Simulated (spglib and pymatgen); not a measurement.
```cif
data_Mg12Tb4
_chemical_formula_sum 'Tb4 Mg12'
_space_group_name_H-M_alt 'Fm-3m'
_space_group_IT_number 225
_space_group_name_Hall '-F 4 2 3'
_cell_length_a 7.28957
_cell_length_b 7.28957
_cell_length_c 7.28957
_cell_angle_alpha 90.000
_cell_angle_beta 90.000
_cell_angle_gamma 90.000
loop_
_atom_site_label
_atom_site_type_symbol
_atom_site_symmetry_multiplicity
_atom_site_Wyckoff_symbol
_atom_site_fract_x
_atom_site_fract_y
_atom_site_fract_z
_atom_site_occupancy
Tb1 Tb 4 a 0.00000 0.00000 0.00000 1
Mg1 Mg 8 c 0.25000 0.25000 0.25000 1
Mg2 Mg 4 b 0.50000 0.50000 0.50000 1
```

Which lines does a powder of this crystal give with Ag Kα radiation (λ = 0.560885 Å)?

Simulated powder pattern, Ag Kα, λ = 0.560885 Å (kinematic, ideal powder, no thermal factors, no anomalous dispersion; the 30 strongest lines at most, above 1 %, up to 2θ = 30°):

```json
[
 {"2θ (°)": "7.64", "d (Å)": "4.209", "I/Imax (%)": "67", "hkl": "(111)"},
 {"2θ (°)": "8.83", "d (Å)": "3.645", "I/Imax (%)": "36", "hkl": "(200)"},
 {"2θ (°)": "12.49", "d (Å)": "2.577", "I/Imax (%)": "100", "hkl": "(220)"},
 {"2θ (°)": "14.66", "d (Å)": "2.198", "I/Imax (%)": "42", "hkl": "(311)"},
 {"2θ (°)": "15.32", "d (Å)": "2.104", "I/Imax (%)": "13", "hkl": "(222)"},
 {"2θ (°)": "17.70", "d (Å)": "1.822", "I/Imax (%)": "20", "hkl": "(400)"},
 {"2θ (°)": "19.31", "d (Å)": "1.672", "I/Imax (%)": "20", "hkl": "(331)"},
 {"2θ (°)": "19.81", "d (Å)": "1.630", "I/Imax (%)": "19", "hkl": "(420)"},
 {"2θ (°)": "21.73", "d (Å)": "1.488", "I/Imax (%)": "43", "hkl": "(422)"},
 {"2θ (°)": "23.06", "d (Å)": "1.403", "I/Imax (%)": "16", "hkl": "(511)+(333)"},
 {"2θ (°)": "25.14", "d (Å)": "1.289", "I/Imax (%)": "13", "hkl": "(440)"},
 {"2θ (°)": "26.31", "d (Å)": "1.232", "I/Imax (%)": "16", "hkl": "(531)"},
 {"2θ (°)": "26.69", "d (Å)": "1.215", "I/Imax (%)": "9.5", "hkl": "(442)+(600)"},
 {"2θ (°)": "28.16", "d (Å)": "1.153", "I/Imax (%)": "18", "hkl": "(620)"},
 {"2θ (°)": "29.22", "d (Å)": "1.112", "I/Imax (%)": "5.8", "hkl": "(533)"},
 {"2θ (°)": "29.57", "d (Å)": "1.099", "I/Imax (%)": "5.6", "hkl": "(622)"}
]
```

Structure: Materials Project mp-7381, relaxed with DFT. (spglib and pymatgen; tolerance 0.01 Å.)
